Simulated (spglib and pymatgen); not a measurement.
A powder of Nb₄Ni₂C is cubic.

Simulated powder pattern, Mo Kα, λ = 0.71073 Å (kinematic, ideal powder, no thermal factors, no anomalous dispersion; the 18 strongest lines at most, above 1 %, up to 2θ = 45°):

```tsv
2θ (°)	I/Imax (%)
15.21	23
17.10	39
18.15	100
19.77	23
20.99	7.9
23.23	10
24.28	4.1
25.04	5.4
28.77	9.2
29.85	43
30.48	11
32.11	4.2
35.16	22
36.77	6.4
39.34	5.1
41.46	4.3
42.72	12
43.19	5.4
```

Task: Index the lines and give the lattice centring and cell parameters.

Result: Centring F, a = b = c = 11.7080 Å, α = β = γ = 90.00°. Lines: 15.21° (331), 17.10° (422), 18.15° (511)+(333), 19.77° (440), 20.99° (442), 23.23° (622), 24.28° (444), 25.04° (711)+(551), 28.77° (733), 29.85° (660)+(822), 30.48° (555)+(751), 32.11° (753)+(911), 35.16° (933)+(755), 36.77° (10 2 2)+(666), 39.34° (775)+(11 1 1), 41.46° (10 6 0)+(866), 42.72° (884)+(12 0 0), 43.19° (11 5 1)+(777). The structure behind the pattern has space group Fd-3m, origin choice 1 (No. 227); the lines alone need not fix it.

Structure: Materials Project mp-864841, relaxed with DFT. (spglib and pymatgen; tolerance 0.01 Å.)
